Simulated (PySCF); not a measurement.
Delta-SCF ions had no search for a lower state. Excitations are Tamm–Dancoff values on a coarser integration grid. The basis has no diffuse functions, so Rydberg states are missing or too high.

**C8H7Al, SMILES `[CH]1[AlH][c]2c(C=1)cccc2` (charge 0, multiplicity 1)**

Calculation: PBE0-D3(BJ)/def2-TZVP // PBE0-D3(BJ)/def2-SVP in PySCF 2.14.0.

| Property | Value |
|---|---|
| HOMO | -6.47 eV |
| dipole moment | 0.41 D |
| HOMO–LUMO gap | 4.40 eV |
| LUMO | -2.07 eV |
| S1 excitation (TDA) | 3.44 eV |
| S1 oscillator strength | 0.036 |
| T1 excitation (TDA) | 2.54 eV |
| S1–T1 gap (TDA) | 0.90 eV |
| vertical ionisation energy (Delta-SCF) | 8.10 eV |
| adiabatic ionisation energy (no zero-point term) | 7.92 eV |
| hole reorganisation energy (four-point) | 38.3 kJ/mol |
| total energy | -14996.46 eV |
| cost | very roughly 7 core-minutes |

Bonded distances (Å): C1–C2 1.354, C1–Al9 1.946, C1–H10 1.093, C2–C3 1.487, C2–H11 1.100, C3–C4 1.394, C3–C8 1.420, C4–C5 1.399, C4–H12 1.094, C5–C6 1.391, C5–H13 1.093, C6–C7 1.402, C6–H14 1.093, C7–C8 1.392, C7–H15 1.095, C8–Al9 1.959, Al9–H16 1.586. Bond angles (°): C2–C1–Al9 104.5, C2–C1–H10 119.1, Al9–C1–H10 136.4, C1–C2–C3 121.0, C1–C2–H11 122.6, C3–C2–H11 116.4, C2–C3–C4 122.2, C2–C3–C8 117.4, C4–C3–C8 120.4, C3–C4–C5 119.9, C3–C4–H12 120.0, C5–C4–H12 120.1, C4–C5–C6 120.2, C4–C5–H13 119.8, C6–C5–H13 120.0, C5–C6–C7 119.9, C5–C6–H14 120.0, C7–C6–H14 120.1, C6–C7–C8 120.9, C6–C7–H15 118.8, C8–C7–H15 120.3, C3–C8–C7 118.7, C3–C8–Al9 103.7, C7–C8–Al9 137.6, C1–Al9–C8 93.3, C1–Al9–H16 134.1, C8–Al9–H16 132.5.
